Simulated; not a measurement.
**Ga2O2 monolayer in a perpendicular field**

Aim: how the Ga2O2 monolayer screens a field along its normal, and what the field does to its bands. A positive field points along +c.

Method: plane-wave DFT, PBE-D3(BJ), built-in PAW, in the first sound run; inputs show where later runs differ.

### 1. The starting structure

The cell holds 4 atoms: 2 O and 2 Ga. Cell: a = 2.980 Å, b = 2.980 Å, c = 39.200 Å, α = 90.0°, β = 90.0°, γ = 120.0°. Vacuum lies along c.

### 2. Relaxing the slab

The starting cell is a guess, so the in-plane lattice and the atoms are relaxed first, with the slab cut off from its images along the normal.

input.yaml reads:

```yaml
crystal:
  lattice:
    - [2.9796, 0.0, 0.0]
    - [-1.4898, 2.5804092931, 0.0]
    - [0.0, 0.0, 39.1998328572]
  atoms:
    - { symbol: O, position: [0.3333333333, 0.6666666667, 0.4477059906] }
    - { symbol: Ga, position: [0.0, 0.0, 0.4688774183] }
    - { symbol: Ga, position: [0.0, 0.0, 0.5311225817] }
    - { symbol: O, position: [0.3333333333, 0.6666666667, 0.5522940094] }
  periodic: [true, true, false]
kpoints:
  mp_grid: { grid: [12, 12, 1] }
hamiltonian:
  xc: pbe
  dispersion: d3bj
scf:
  occupations: { method: fermi_dirac, width: 0.05 }
  convergence: { dr2_threshold: 1.0e-09 }
relax:
  f_tol: 0.004
  max_steps: 90
  cell: {}
output:
  write_potential: true
  write_density: true
  volumetric_format: npy
```

Launch:

```
$ dft run input.yaml --threads 4 --pin off --max-ram 6144MiB --backend cpu --events-out ev --progress --plain --runs-dir out
```

Numbers of over 12 decimals in the logs are rounded to 6 here.

What it wrote:

```text
Warning: relax.cell: scf.convergence.dr2_threshold = 1e-9 eV is looser than the 2.01201893027e-10 eV advised for a relaxation that steers and ends on the stress (1e-10 eV for each atom of the cell: 4, times the square of relax.cell.stress_2d_tol = 0.05 N/m over 14.1 Å (the atoms' height at the walk's start and 5 Å past either face), 3.546e-2 GPa, over a crystal's default 0.05). What an SCF threshold leaves in a stress goes as its square root, and in the free energy as the threshold itself, and one threshold admits the most on a small cell: [figures from the program's tests cut] Set scf.convergence.dr2_threshold to 2.01201893027e-10 eV or tighter. [rest of the remark cut]
Engine: dft, x86_64-unknown-linux-gnu
Pseudopotentials: kind: paw
Pseudopotential: O, paw, valence charge 6, recommended cutoff 420 eV (normal), O.paw
Pseudopotential: Ga, paw, valence charge 13, recommended cutoff 420 eV (normal), Ga.paw
Functional definition: PBE
  parameter kappa = 0.804
  parameter beta = 0.066725
  exchange = pbe_x(kappa = kappa, mu = beta*pi^2/3)
  correlation = pbe_c(beta = beta)
Crystal: 4 atoms, lattice volume = 301.391 Å³
Basis set: ecut = 420 eV, 5735 PW (Γ), exchange–correlation on 40×40×540 points (8 copies of the dense FFT grid, shifted against one another)
Bands: 23, of which v1, the nominal top of the filled ones, is band 19 counted from 1 (18 counted from 0)
Symmetry: 12 space group operations
Space group: P-6m2 (ITA 187), of the structure as read, at distance tolerance 6.7e-5 Å
k-points: 19 of 144 (time reversal used)
Non-local potential: O, projectors of the file, l = 0: 2, l = 1: 2, l = 2: 1
Non-local potential: Ga, projectors of the file, l = 0: 2, l = 1: 2, l = 2: 3, l = 3: 1
PAW form: soft (Blöchl's): semilocal exchange-correlation on the pseudo side does not see the compensation charge
PAW one-centre angular grid: O, 110 points (default); XC on 64 Gauss nodes
PAW one-centre angular grid: Ga, 590 points (default); XC on 64 Gauss nodes
Initial density: superposition of atomic densities (neutral atoms: chi_scale 0, normalization atom), corrected by the library's trained network
Initial wavefunctions: pseudopotential atomic-orbital guess
Functional: x = pbe(κ = 0.804, μ = 0.219515), c = pbe(β = 0.066725)
SCF iter   1: F=—  HF=-8702.099847 eV  |F-HF|=—  |Δ(HF+E_count)|=         —  Δρ=3.04e-3  dr2=3.10e-2  ethr=1.77e-3  ⟨swp⟩=11.6  Hψ=3056  notcnv=0
preconditioner: auto → Resta (q_TF=auto, 1.932 Å⁻¹)  ε∞=1.6  [insulator: Δε(μ)=2.368 eV  Ē_g=16.412 eV  σ=0.050 eV  W_gap=1.00  n_scr=24 (ndim 8)  ℏωp=13.2 eV  f_vac=0.817  D(μ)=0.00/eV (n_scr^D=0)  ε∞_Penn≈1.6  vacuum switching on, ρ_ref=2.0e-2 e/Å³]
SCF iter   2: F=—  HF=-8702.097640 eV  |F-HF|=—  |Δ(HF+E_count)|=   2.21e-3  Δρ=2.27e-3  dr2=1.49e-2  ethr=8.15e-5  ⟨swp⟩=3.2  Hψ=1189  notcnv=0
SCF iter   3: F=—  HF=-8702.094661 eV  |F-HF|=—  |Δ(HF+E_count)|=   2.98e-3  Δρ=6.58e-4  dr2=6.59e-4  ethr=3.92e-5  ⟨swp⟩=3.4  Hψ=872  notcnv=0
SCF iter   4: F=—  HF=-8702.095566 eV  |F-HF|=—  |Δ(HF+E_count)|=   9.05e-4  Δρ=6.63e-5  dr2=9.03e-6  ethr=1.73e-6  ⟨swp⟩=4.3  Hψ=1151  notcnv=0
SCF iter   5: F=—  HF=-8702.095562 eV  |F-HF|=—  |Δ(HF+E_count)|=   3.85e-6  Δρ=2.41e-5  dr2=1.30e-6  ethr=2.38e-8  ⟨swp⟩=3.6  Hψ=1200  notcnv=0
SCF iter   6: F=—  HF=-8702.095578 eV  |F-HF|=—  |Δ(HF+E_count)|=   1.61e-5  Δρ=1.24e-5  dr2=2.71e-7  ethr=3.42e-9  ⟨swp⟩=2.5  Hψ=944  notcnv=0
SCF iter   7: F=—  HF=-8702.095578 eV  |F-HF|=—  |Δ(HF+E_count)|=   6.98e-8  Δρ=2.30e-6  dr2=1.08e-8  ethr=7.13e-10  ⟨swp⟩=2.8  Hψ=918  notcnv=0
SCF iter   8: F=-8702.095578 eV  HF=-8702.095578 eV  |F-HF|=4.50e-9  |Δ(HF+E_count)|=   3.37e-8  Δρ=3.54e-7  dr2=2.42e-10  ethr=2.63e-12  ⟨swp⟩=12.6  Hψ=4001  notcnv=0
SCF 1 converged in 8 iterations: F = -8702.095578 eV  dr2 = 2.42e-10
  greatest PAW one-centre occupation: 0.996 electrons in one spin orbital (limit 2), on the Ga atom at site 2 (counted from 0), in its partial waves of l = 2
relax step   1: F+E_penalty+E_count = -8702.09557810 eV  Δ(F+E_penalty+E_count) = +0.000e0 eV  max|allowed force component| = 7.354e-1 eV/Å  Δτ_max = 0.0000 Å  P = +5.945 N/m  Ω = 301.391 Å³  fix = [c, alpha, beta]  reactions: c +0.000 N/m  (8 SCF iters, accepted)
Crystal: 4 atoms, lattice volume = 317.564 Å³
Basis set: ecut = 420 eV, 6167 PW (Γ), exchange–correlation on 40×40×540 points (8 copies of the dense FFT grid, shifted against one another)
Initial density: handed on by an earlier stage of this run
Initial wavefunctions: those handed on with the density
iter 1 solved again at ethr=1.68e-4 eV; its pass at ethr=3.10e-3 eV (dr2=6.39e-2 eV) is discarded
SCF iter   1: F=—  HF=-8702.235807 eV  |F-HF|=—  |Δ(HF+E_count)|=         —  Δρ=3.61e-3  dr2=6.34e-2  ethr=1.68e-4  ⟨swp⟩=2.5  Hψ=3366  notcnv=0
preconditioner: auto → Resta (q_TF=auto, 1.915 Å⁻¹)  ε∞=1.6  [insulator: Δε(μ)=1.883 eV  Ē_g=16.305 eV  σ=0.050 eV  W_gap=1.00  n_scr=22 (ndim 8)  ℏωp=12.8 eV  f_vac=0.820  D(μ)=0.00/eV (n_scr^D=0)  ε∞_Penn≈1.6  vacuum switching on, ρ_ref=1.9e-2 e/Å³]
SCF iter   2: F=—  HF=-8702.219573 eV  |F-HF|=—  |Δ(HF+E_count)|=   1.62e-2  Δρ=2.34e-3  dr2=8.80e-3  ethr=1.67e-4  ⟨swp⟩=3.6  Hψ=782  notcnv=0
SCF iter   3: F=—  HF=-8702.218125 eV  |F-HF|=—  |Δ(HF+E_count)|=   1.45e-3  Δρ=1.02e-3  dr2=2.42e-3  ethr=2.32e-5  ⟨swp⟩=2.8  Hψ=995  notcnv=0
SCF iter   4: F=—  HF=-8702.217679 eV  |F-HF|=—  |Δ(HF+E_count)|=   4.46e-4  Δρ=3.60e-4  dr2=1.34e-4  ethr=6.36e-6  ⟨swp⟩=2.8  Hψ=747  notcnv=0
SCF iter   5: F=—  HF=-8702.217679 eV  |F-HF|=—  |Δ(HF+E_count)|=   3.07e-8  Δρ=4.18e-5  dr2=4.88e-6  ethr=3.52e-7  ⟨swp⟩=3.2  Hψ=923  notcnv=0
SCF iter   6: F=—  HF=-8702.217707 eV  |F-HF|=—  |Δ(HF+E_count)|=   2.78e-5  Δρ=1.31e-5  dr2=3.81e-7  ethr=1.29e-8  ⟨swp⟩=3.3  Hψ=1069  notcnv=0
SCF iter   7: F=—  HF=-8702.217723 eV  |F-HF|=—  |Δ(HF+E_count)|=   1.63e-5  Δρ=5.45e-6  dr2=1.12e-7  ethr=1.00e-9  ⟨swp⟩=2.7  Hψ=911  notcnv=0
SCF iter   8: F=—  HF=-8702.217723 eV  |F-HF|=—  |Δ(HF+E_count)|=   1.99e-8  Δρ=9.82e-7  dr2=1.79e-9  ethr=2.95e-10  ⟨swp⟩=2.9  Hψ=848  notcnv=0
SCF iter   9: F=-8702.217723 eV  HF=-8702.217723 eV  |F-HF|=2.44e-10  |Δ(HF+E_count)|=   5.35e-9  Δρ=2.63e-7  dr2=2.45e-10  ethr=2.63e-12  ⟨swp⟩=11.6  Hψ=3633  notcnv=0
SCF 2 converged in 9 iterations: F = -8702.217723 eV  dr2 = 2.45e-10
relax step   2: F+E_penalty+E_count = -8702.21772300 eV  Δ(F+E_penalty+E_count) = -1.221e-1 eV  max|allowed force component| = 4.080e-2 eV/Å  Δτ_max = 0.0602 Å  P = +1.452 N/m  Ω = 317.564 Å³  energy of the carried Pulay correction = -8.877e-3 eV  fix = [c, alpha, beta]  reactions: c +0.000 N/m  (9 SCF iters, accepted)
[...]
SCF iter   7: F=—  HF=-8702.220335 eV  |F-HF|=—  |Δ(HF+E_count)|=   1.32e-8  Δρ=7.68e-7  dr2=1.70e-9  ethr=1.39e-10  ⟨swp⟩=3.2  Hψ=900  notcnv=0
SCF iter   8: F=-8702.220335 eV  HF=-8702.220335 eV  |F-HF|=7.28e-11  |Δ(HF+E_count)|=  2.55e-10  Δρ=1.95e-7  dr2=7.63e-11  ethr=2.63e-12  ⟨swp⟩=10.7  Hψ=3390  notcnv=0
SCF 3 converged in 8 iterations: F = -8702.220335 eV  dr2 = 7.63e-11
  greatest PAW one-centre occupation: 0.996 electrons in one spin orbital (limit 2), on the Ga atom at site 1 (counted from 0), in its partial waves of l = 2
relax step   3: F+E_penalty+E_count = -8702.22033548 eV  Δ(F+E_penalty+E_count) = -2.612e-3 eV  max|allowed force component| = 1.548e-2 eV/Å  Δτ_max = 0.0055 Å  P = +0.157 N/m  Ω = 321.142 Å³  energy of the carried Pulay correction = -1.078e-2 eV  fix = [c, alpha, beta]  reactions: c +0.000 N/m  (8 SCF iters, accepted)
[...]
relax step   4: F+E_penalty+E_count = -8702.22018228 eV  Δ(F+E_penalty+E_count) = +1.532e-4 eV  max|allowed force component| = 7.720e-4 eV/Å  Δτ_max = 0.0007 Å  P = +0.001 N/m  Ω = 321.525 Å³  energy of the carried Pulay correction = -1.098e-2 eV  fix = [c, alpha, beta]  reactions: c +0.000 N/m  (6 SCF iters, accepted)
[...]
relax step   5: F+E_penalty+E_count = -8702.23638839 eV  Δ(F+E_penalty+E_count) = -1.621e-2 eV  max|allowed force component| = 3.896e-3 eV/Å  Δτ_max = 0.0000 Å  P = +0.374 N/m  Ω = 321.525 Å³  fix = [c, alpha, beta]  reactions: c +0.000 N/m  stress off target by 3.74e-1 N/m on what of the cell is left free  SCF on the basis re-selected at this cell (its energy is not comparable with the rows above)  (7 SCF iters)
[...]
relax step   6: F+E_penalty+E_count = -8702.23611721 eV  Δ(F+E_penalty+E_count) = +2.712e-4 eV  max|allowed force component| = 1.303e-3 eV/Å  Δτ_max = 0.0025 Å  P = +0.025 N/m  Ω = 322.640 Å³  energy of the carried Pulay correction = -6.113e-4 eV  fix = [c, alpha, beta]  reactions: c +0.000 N/m  (7 SCF iters, accepted)
iter 1 solved again at ethr=1.61e-7 eV; its pass at ethr=3.10e-3 eV (dr2=6.11e-5 eV) is discarded
SCF iter   1: F=—  HF=-8702.234462 eV  |F-HF|=—  |Δ(HF+E_count)|=         —  Δρ=7.92e-5  dr2=4.79e-7  ethr=1.61e-7  ⟨swp⟩=5.4  Hψ=4743  notcnv=0
preconditioner: auto → Resta (q_TF=auto, 1.910 Å⁻¹)  ε∞=1.6  [insulator: Δε(μ)=1.704 eV  Ē_g=16.187 eV  σ=0.050 eV  W_gap=1.00  n_scr=22 (ndim 8)  ℏωp=12.7 eV  f_vac=0.820  D(μ)=0.00/eV (n_scr^D=0)  ε∞_Penn≈1.6  vacuum switching on, ρ_ref=1.9e-2 e/Å³]
SCF iter   2: F=—  HF=-8702.235874 eV  |F-HF|=—  |Δ(HF+E_count)|=   1.41e-3  Δρ=3.97e-5  dr2=1.44e-7  ethr=1.26e-9  ⟨swp⟩=3.8  Hψ=1158  notcnv=0
SCF iter   3: F=—  HF=-8702.236691 eV  |F-HF|=—  |Δ(HF+E_count)|=   8.17e-4  Δρ=8.64e-6  dr2=1.25e-7  ethr=3.78e-10  ⟨swp⟩=3.3  Hψ=1044  notcnv=0
SCF iter   4: F=—  HF=-8702.236762 eV  |F-HF|=—  |Δ(HF+E_count)|=   7.09e-5  Δρ=8.78e-7  dr2=1.23e-9  ethr=3.28e-10  ⟨swp⟩=3.8  Hψ=1058  notcnv=0
iter 5 met the thresholds in force, and the SCF goes on: an eigenvalue changes by 2.75 meV, over its tolerance of 1.10 meV (output.eigenvalues, Limitations)
SCF iter   5: F=-8702.236764 eV  HF=-8702.236763 eV  |F-HF|=4.40e-7  |Δ(HF+E_count)|=   1.21e-6  Δρ=2.66e-7  dr2=1.47e-10  ethr=2.63e-12  ⟨swp⟩=17.0  Hψ=4041  notcnv=0
iter 6 met the thresholds in force, and the SCF goes on: an eigenvalue changes by 1.78 meV, over its tolerance of 1.01 meV (output.eigenvalues, Limitations)
SCF iter   6: F=-8702.236764 eV  HF=-8702.236764 eV  |F-HF|=3.71e-8  |Δ(HF+E_count)|=   4.02e-7  Δρ=6.89e-8  dr2=8.60e-12  ethr=1.00e-12  ⟨swp⟩=8.3  Hψ=3077  notcnv=0
Mixer restart at iter 6: flushing history
SCF iter   7: F=-8702.236764 eV  HF=-8702.236764 eV  |F-HF|=1.82e-12  |Δ(HF+E_count)|=   3.73e-8  Δρ=7.92e-8  dr2=2.13e-11  ethr=1.00e-12  ⟨swp⟩=8.1  Hψ=2767  notcnv=0
SCF 7 converged in 7 iterations: F = -8702.236764 eV  dr2 = 2.13e-11
relax step   7: F+E_penalty+E_count = -8702.23676366 eV  Δ(F+E_penalty+E_count) = -6.465e-4 eV  max|allowed force component| = 1.406e-3 eV/Å  Δτ_max = 0.0000 Å  P = +0.030 N/m  Ω = 322.640 Å³  fix = [c, alpha, beta]  reactions: c +0.000 N/m  stress off target by 2.97e-2 N/m on what of the cell is left free  SCF on the basis re-selected at this cell (its energy is not comparable with the rows above)  (7 SCF iters)
basis re-selected at this cell: Δ(F+E_penalty+E_count) = -6.465e-4 eV, ΔP = +0.005 N/m vs the last step (what re-selecting the basis moved, of the pressure what is left beyond the Pulay correction that the steps carried, after the strain that the cell walked since its last selection, with what the two solves' SCF thresholds leave and, on support functions, any second-order correction that the steps lacked; it is no m [...]
WARN: The output density's exchange-correlation potential varies sharply where the density is thin. Do not read a vacuum level from v_tot or v_xc, or from such a field of the output density. On a cell that repeats whose density bears no net charge and no dipole along the vacuum's axis use v_es (v_loc + v_h of the components); under efield.dipole_correction with no amplitude use v_es + v_field, which holds any externa [...]
SCF converged after 7 iterations
an eigenvalue changed by more than its tolerance at an iteration that met the thresholds in force, so the SCF went on 2 times, its first undamped step at iteration 6: the last check found none over its tolerance
Free energy (F): -8702.236764 eV
Harris-Foulkes:  -8702.236764 eV  (|F-HF|=1.82e-12)
Internal energy: -8702.236764 eV  (E = F + TS)
E sigma→0 (E₀):  -8702.236764 eV
Fermi energy:    -6.051267 eV
--- Per-component energies (eV) ---
  E_band       = -652.302742
  E_kinetic    = 580.193890
  E_local      = -131216.896594  (includes V_loc(G=0)·N_el)
  E_nonlocal   = 952.777941
  E_hartree    = 65119.928411
  E_xc         = -283.547055
  E_vxc        = -301.699567  (∫ρ·V_xc dr)
  E_paw        = -4301.280210  (= ΣΔE_a)
  E_vpaw       = -906.540068  (= ΣTr[D̂ρ^β])
  E_aug_tail   = 0.004654  (compensation charges beyond the density's cutoff)
  E_ewald      = 60447.129475
  E_disp       = -0.547275  (pairwise vdW)
  E_smearing   = -0.000000  (= −TS)
  E_closure    = 0.000000  (closes the sum)
  Σ components = -8702.236764   (vs F -8702.236764, Δ=0.00e0)
--- Forces (eV/Å), atoms counted from 1 ---
  atom   1  O     -0.00000000     0.00000000    -0.00123037
  atom   2  Ga    -0.00000000     0.00000000     0.00140597
  atom   3  Ga    -0.00000000     0.00000000    -0.00140597
  atom   4  O     -0.00000000     0.00000000     0.00123037
  max |Σ_I F_I| component: 2.13e-16 eV/Å
--- 2D stress c σ (N/m, compression-positive) ---
        0.029720       0.000000       0.000000
        0.000000       0.029720       0.000000
        0.000000       0.000000       0.000000
  P = ½ c Tr σ = 0.0297 N/m
--- Band table (eV; the first three rows and the last of 19) ---
  k-point 0: bands = [... 15 lower, -8.9309, -8.8927, -8.8927, -7.5638, -5.2916, -2.3699, -0.3022, -0.1760]
  k-point 1: bands = [... 15 lower, -9.2475, -9.0098, -8.9653, -7.4256, -4.8939, -2.0949, -0.1770, -0.0246]
  k-point 2: bands = [... 15 lower, -9.6937, -9.2209, -9.1595, -7.2220, -4.0433, -1.4840, 0.1837, 0.4280]
  k-point 18: bands = [... 15 lower, -11.5812, -9.4943, -9.0490, -6.9955, -3.2501, -1.2823, -0.2654, 0.9725]
  the weakly bound empty levels are not read free of the cell's end (no_gap_told)
--- Relaxed structure (5 steps of the walk, 5 accepted, 2 SCFs on fresh bases) ---
  F+E_penalty+E_count = -8702.23676366 eV   max|allowed force component| = 1.406e-3 eV/Å   (the final SCF, on the basis selected at the relaxed cell)
  cell:  # Å, volume = 322.6404 Å³
    - [3.082847, 0.0, 0.0]
    - [-1.541424, 2.669824, 0.0]
    - [0.0, 0.0, 39.1998328572]
  atoms:
    - { symbol: O, position: [0.333333, 0.666667, 0.449365] }
    - { symbol: Ga, position: [0, -3.7007434155248937e-17, 0.468218] }
    - { symbol: Ga, position: [0, -3.7007434155248937e-17, 0.531782] }
    - { symbol: O, position: [0.333333, 0.666667, 0.550635] }
```

Wall time 20 s (4 threads of Intel Xeon Platinum 8488C (Sapphire Rapids), shared host); peak memory 0.7 GiB.

Relaxation path:

```
step  energy less that of the first step (eV)  largest force component (eV/Å)  volume (Å³)
   1                                   0.0000                          0.7354       301.39
   2                                  -0.1221                          0.0408       317.56
   3                                  -0.1248                          0.0155       321.14
   4                                  -0.1246                          0.0008       321.53
  5*                                  -0.1408                          0.0039       321.53
   6                                  -0.1405                          0.0013       322.64
  7*                                  -0.1412                          0.0014       322.64
```

Relaxation steps marked * repeat the geometry before them on a plane-wave basis chosen anew for their cell, so energy and pressure can jump there.

Forces are held to the 12 operations that the run works with; a distortion that breaks them can't arise in this run.

```
cell as run  before  after  change
      a (Å)   2.980  3.083  +3.5 %
      b (Å)   2.980  3.083  +3.5 %
```

The atoms that moved most (Å, along periodic axes as changes of fractional coordinates times the final cell, across vacuum about the mean position):

```
atom     dx     dy      dz  length
  O4  0.000  0.000  -0.065   0.065
  O1  0.000  0.000   0.065   0.065
 Ga3  0.000  0.000   0.026   0.026
 Ga2  0.000  0.000  -0.026   0.026
```

Final coordinates:

```xyz
4
Lattice="3.0828 0.0000 0.0000 -1.5414 2.6698 0.0000 0.0000 0.0000 39.1998" Properties=species:S:1:pos:R:3
O     0.0000    1.7799   17.6150
Ga    0.0000    0.0000   18.3541
Ga    0.0000    0.0000   20.8457
O     0.0000    1.7799   21.5848
```

The lattice constant a goes from 2.980 to 3.083 Å.

(Continued in part 2 of 5.)

[Logs are printed without paths, hosts, clocks, repeated set-up lines and the standing remarks that a program may print on its own settings, such as how far it seeks lower states.]

[Hosts, paths, dates, database ids (printed as entryN), source tags and the programs' standing remarks are cut or masked in the printed files.]

[Maps of the electrostatic potential energy from the program leave out the sawtooth potential of an applied field or a dipole correction, so their vacuum need not be flat; planar profiles and work functions include it.]
